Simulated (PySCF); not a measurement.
Gas-phase reaction: 2 InCl2 = InCl + InCl3

Energies from PySCF (xtb for GFN2), thermal terms from the rigid-rotor harmonic-oscillator model, ideal gas at 1 bar. † marks an energy on the PBE0/def2-TZVP geometry and frequencies; other levels use their own. MP2 and CCSD(T) freeze the core. Open shells (unrestricted): InCl2 (multiplicity 2); the rest are closed-shell singlets. GFN2 has no spin-polarisation term. In: scalar-relativistic def2 core potential, no spin-orbit coupling. InCl2: computed as isolated molecules; such fragments, hydroxides, amides, oligomers or adducts are transient or little studied in the gas. MP2 isn't extrapolated to the basis-set limit; its ΔH°(298 K) is -170.2 kJ in def2-SVP and -196.1 kJ in def2-TZVPP. CCSD(T) isn't extrapolated to the basis-set limit; its ΔH°(298 K) is -177.2 kJ in def2-SVP and -183.4 kJ in def2-TZVPP. The harmonic model lacks anharmonicity and excited electronic states, which grow with temperature; levels with a mode under 35 cm⁻¹ are left out. Soft modes under 120 cm⁻¹ make the harmonic entropy rough for InCl2, InCl3.

```csv
level,"ΔE electronic, kJ","ΔH°(298 K), kJ","ΔS°(298 K), J/K","ΔG°(1800 K), kJ"
CCSD(T)/def2-TZVPP†,-185,-183,-39,-120
GFN2-xTB,-142,-141,-45,-66
HF/def2-TZVP†,-126,-124,-39,-61
M06-2X/def2-TZVP†,-156,-155,-39,-91
MP2/def2-SVP†,-172,-170,-39,-107
MP2/def2-TZVPP†,-198,-196,-39,-133
PBE/def2-SVP,-154,-153,-41,-85
PBE0/def2-QZVP†,-163,-161,-39,-97
ωB97M-V/def2-TZVP†,-179,-178,-39,-114
```
ΔH° is lowest at MP2/def2-TZVPP† and highest at HF/def2-TZVP†. No reference value is set beside these.
